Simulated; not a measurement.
Worked example: self-consistent single point of Ge (R-3m, 2 atoms in the cell) in the unnamed code.

Computed with PBE (plane waves, PAW; the unnamed code).

The change in words: lattice scaled by 0.98; kpoints.mp_grid.grid: 8 8 8 → 13 13 13; scf.occupations.width: 0.0007 Ry → 0.0037 Ry. Reference geometry:
```
Ge
1.0
    0.00000     2.84314     2.84314
    2.84314     0.00000     2.84314
    2.84314     2.84314     0.00000
Ge
2
Cartesian
  0.02887   0.02887   0.02887
  1.42157   1.42157   1.42157
```

Reference input (self-consistent single point, DFT, PBE, plane waves, default PAW files): basis.ecutwfc = 30.9 Ry; kpoints.mp_grid.grid = 8 8 8; hamiltonian.xc = pbe; hamiltonian.pseudopotentials = {kind: paw} (the program's default PAW files); scf.occupations.method = fermi_dirac; scf.occupations.width = 0.0007 Ry. This run's input differs from it in these lines:

Input for the unnamed code:
```diff
@@ -2,8 +2,8 @@
   lattice:
-    - [0.00000000, 2.84314500, 2.84314500]
-    - [2.84314500, 0.00000000, 2.84314500]
-    - [2.84314500, 2.84314500, 0.00000000]
+    - [0.00000000, 2.78628200, 2.78628200]
+    - [2.78628200, 0.00000000, 2.78628200]
+    - [2.78628200, 2.78628200, 0.00000000]
   atoms:
-    - { symbol: Ge, position_ang: [0.02886929, 0.02886929, 0.02886929] }
-    - { symbol: Ge, position_ang: [1.42157250, 1.42157250, 1.42157250] }
+    - { symbol: Ge, position_ang: [0.02829191, 0.02829191, 0.02829191] }
+    - { symbol: Ge, position_ang: [1.39314100, 1.39314100, 1.39314100] }
 basis:
@@ -11,3 +11,3 @@
 kpoints:
-  mp_grid: { grid: [8, 8, 8] }
+  mp_grid: { grid: [13, 13, 13] }
 hamiltonian:
@@ -16,3 +16,3 @@
 scf:
-  occupations: { method: fermi_dirac, width: 0.0007 Ry }
+  occupations: { method: fermi_dirac, width: 0.0037 Ry }
 output:
```

Output, abridged:

```
SCF iter   1: F=—  HF=-8589.855784 eV  |F-HF|=—  |Δ(HF+E_count)|=         —  Δρ=1.07e-3  dr2=4.01e-4  ethr=1.77e-3  ⟨swp⟩=6.0  Hψ=19903  notcnv=0
all-band conjugate gradients solve this SCF's bands
preconditioner: auto → none
SCF iter   2: F=—  HF=-8589.855263 eV  |F-HF|=—  |Δ(HF+E_count)|=   5.21e-4  Δρ=8.52e-4  dr2=1.45e-4  ethr=1.43e-6  ⟨swp⟩=2.0  Hψ=9038  notcnv=0
SCF iter   3: F=—  HF=-8589.855224 eV  |F-HF|=—  |Δ(HF+E_count)|=   3.94e-5  Δρ=3.93e-4  dr2=3.06e-5  ethr=5.19e-7  ⟨swp⟩=2.0  Hψ=7392  notcnv=0
SCF iter   4: F=—  HF=-8589.855260 eV  |F-HF|=—  |Δ(HF+E_count)|=   3.59e-5  Δρ=9.95e-5  dr2=2.57e-6  ethr=1.09e-7  ⟨swp⟩=2.0  Hψ=7402  notcnv=0
SCF iter   5: F=—  HF=-8589.855257 eV  |F-HF|=—  |Δ(HF+E_count)|=   2.84e-6  Δρ=2.61e-5  dr2=1.36e-7  ethr=9.17e-9  ⟨swp⟩=2.0  Hψ=7400  notcnv=0
SCF iter   6: F=-8589.855257 eV  HF=-8589.855257 eV  |F-HF|=1.01e-8  |Δ(HF+E_count)|=   1.18e-7  Δρ=6.02e-6  dr2=7.22e-9  ethr=3.57e-10  ⟨swp⟩=4.9  Hψ=17969  notcnv=0
SCF 1 converged in 6 iterations: F = -8589.855257 eV  dr2 = 7.22e-9
Free energy (F): -8589.855257 eV
Internal energy: -8589.855011 eV  (E = F + TS)
E sigma→0 (E₀):  -8589.855134 eV
Entropy (-TS):   -0.000246 eV (-0.123 meV/atom)
Fermi energy:    9.383345 eV
--- Forces (eV/Å), atoms counted from 1 ---
  atom   1  Ge    -0.38887646    -0.38887646    -0.38887646
  atom   2  Ge     0.38887646     0.38887646     0.38887646
--- Stress (GPa, compression-positive) ---
        7.579725       1.222932       1.222932
        1.222932       7.579725       1.222932
        1.222932       1.222932       7.579725
  P = ⅓ Tr σ = 7.5797 GPa (75.797 kbar)
  The stress holds the Pulay correction. Without it, at fixed plane waves, as pw.x and ABINIT print it: P = 7.5519 GPa
```

The run converged in 6 iterations. Against the reference run the free energy goes up by 36.8 meV/atom, the pressure goes from 2.67 to 7.58 GPa and the largest force goes from 0.586 to 0.674 eV/Å.

The starting cell has typed, rounded lattice constants, without a prior relaxation at this level. Its lattice was rescaled by up to half a per cent. One atom was moved a little off its site on purpose. For this run, on top of that: lattice scaled by 0.98. With a pressure of about 8 GPa the cell is away from its equilibrium volume at this level. The unnamed code's pressure includes its estimate of the finite-basis (Pulay) stress.
